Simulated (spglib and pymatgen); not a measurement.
OsOF4: a form to analyse

An unreduced description of a crystal follows.

```yaml
crystal:
  lattice:
    - [-7.97679, 12.56835, 4.94999]
    - [5.37819, -12.56835, 0.00000]
    - [5.37819, 0.00000, 0.00000]
  atoms:
    - { symbol: F, position: [0.92126, 0.73672, 0.94920] }
    - { symbol: F, position: [0.95400, 0.26946, 0.96484] }
    - { symbol: F, position: [0.85873, 0.28181, 0.33305] }
    - { symbol: F, position: [0.35873, 0.10967, 0.00519] }
    - { symbol: F, position: [0.45400, 0.31256, 0.42174] }
    - { symbol: F, position: [0.12079, 0.75136, 0.35780] }
    - { symbol: F, position: [0.64945, 0.27604, 0.94365] }
    - { symbol: F, position: [0.14945, 0.69688, 0.02281] }
    - { symbol: F, position: [0.72581, 0.77324, 0.42729] }
    - { symbol: F, position: [0.51653, 0.76747, 0.03789] }
    - { symbol: F, position: [0.42126, 0.77982, 0.40610] }
    - { symbol: F, position: [0.01653, 0.93961, 0.36575] }
    - { symbol: F, position: [0.22581, 0.35240, 0.34813] }
    - { symbol: F, position: [0.75447, 0.88504, 0.92602] }
    - { symbol: F, position: [0.62079, 0.16424, 0.44492] }
    - { symbol: F, position: [0.25447, 0.29792, 0.01314] }
    - { symbol: O, position: [0.00522, 0.22020, 0.53827] }
    - { symbol: O, position: [0.87004, 0.58502, 0.57673] }
    - { symbol: O, position: [0.37004, 0.82908, 0.83267] }
    - { symbol: O, position: [0.50522, 0.46426, 0.79421] }
    - { symbol: Os, position: [0.35985, 0.34193, 0.42765] }
    - { symbol: Os, position: [0.01541, 0.70735, 0.94329] }
    - { symbol: Os, position: [0.51541, 0.99749, 0.15315] }
    - { symbol: Os, position: [0.85985, 0.05179, 0.21779] }
```

Problem. Find the space group, the conventional cell and the occupied Wyckoff positions.

Solution. Monoclinic, point group 2/m, Pearson symbol mP24; the primitive cell holds 24 atoms. Sites, in one of the equivalent choices of origin:

Space group P2₁/c (No. 14); a = 5.3782 Å, b = 12.5683 Å, c = 5.5906 Å, α = γ = 90.00°, β = 117.70°

| atom | site | symmetry | x | y | z |
|---|---|---|---|---|---|
| Os | 4e | 1 | 0.6128 | 0.3549 | 0.3278 |
| O | 4e | 1 | 0.2692 | 0.3780 | 0.1824 |
| F | 4e | 1 | 0.7422 | 0.4784 | 0.2336 |
| F | 4e | 1 | 0.7337 | 0.0861 | 0.1711 |
| F | 4e | 1 | 0.4522 | 0.7104 | 0.0382 |
| F | 4e | 1 | 0.0341 | 0.7936 | 0.0668 |

Coordinates from mp-561449 of the Materials Project (computed, not measured). (spglib and pymatgen; tolerance 0.01 Å.)
